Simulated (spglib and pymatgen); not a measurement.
Space group Fd-3m, origin choice 1 (No. 227); a = b = c = 8.4280 Å, α = β = γ = 90.00°

```csv
atom,site,symmetry,x,y,z
Tm,8a,-43m,0.0000,0.0000,0.0000
Mg,16d,.-3m,0.6250,0.6250,0.6250
```

Q: Do the factor-group analysis of the Γ-point phonons.

A: Point group m-3m, 6 atoms in the primitive cell, 18 modes. Γ = T2g + A2u + Eu + 3T1u + T2u. Acoustic: T1u. IR active: 2T1u. Raman active: T2g. Silent: A2u + Eu + T2u. (Labels as in phonopy's character tables, standard setting.)

Coordinates from mp-1187676 of the Materials Project (computed, not measured). Analysis: spglib and pymatgen, 0.01 Å.
